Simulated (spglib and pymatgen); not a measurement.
Pr$_{2}$AlGe$_{6}$: monoclinic, a = 8.3301 Å, b = 8.7954 Å, c = 10.7728 Å, α = 90.00°, β = 101.59°, γ = 90.00°.

Task: Compute d for (313) and (2 -1 0) and their interplanar angle.

Result: d(313) = 1.921 Å, d(2 -1 0) = 3.701 Å, angle between normals 49.6°; both lie in the zone [3 6 -5].

Task: Compute d for (-1 2 1) and (120) and their interplanar angle.

Result: d(-1 2 1) = 3.752 Å, d(120) = 3.871 Å, angle between normals 55.5°; both lie in the zone [-2 1 -4].

Task: Compute d for (1 1 -2) and (3 -2 3) and their interplanar angle.

Result: d(1 1 -2) = 4.282 Å, d(3 -2 3) = 1.797 Å, angle between normals 108.7°; both lie in the zone [-1 -9 -5].

The structure is the DFT-relaxed one (GGA, GGA+U or r2SCAN) of Materials Project entry mp-1190006. (spglib and pymatgen; tolerance 0.01 Å.)
